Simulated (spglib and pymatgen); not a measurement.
**Rb3VF6: a form to analyse**

```xyz
10
Lattice="0.0000 4.5380 4.5380 4.5380 0.0000 4.5380 4.5380 4.5380 0.0000" Properties=species:S:1:pos:R:3 pbc="T T T"
Rb     2.2690     2.2690     2.2690
Rb     6.8070     6.8070     6.8070
Rb     4.5380     4.5380     4.5380
V      0.0000     0.0000     0.0000
F      1.9395     4.5380     4.5380
F      7.1364     4.5380     4.5380
F      4.5380     1.9395     4.5380
F      4.5380     7.1364     4.5380
F      4.5380     4.5380     1.9395
F      4.5380     4.5380     7.1364
```

Problem. Find the space group, the conventional cell and the occupied Wyckoff positions.

Solution. Cubic, point group m-3m, Pearson symbol cF40; the primitive cell holds 10 atoms. Sites, in one of the equivalent choices of origin:

Space group Fm-3m (No. 225); a = 9.0759 Å, b = 9.0759 Å, c = 9.0759 Å, α = 90.00°, β = 90.00°, γ = 90.00°

```csv
atom,site,symmetry,x,y,z
Rb,8c,-43m,0.2500,0.2500,0.2500
Rb,4b,m-3m,0.5000,0.5000,0.5000
V,4a,m-3m,0.0000,0.0000,0.0000
F,24e,4m.m,0.0000,0.0000,0.2137
```

Coordinates from mp-1113821 of the Materials Project (computed, not measured). Analysis: spglib and pymatgen, 0.01 Å.
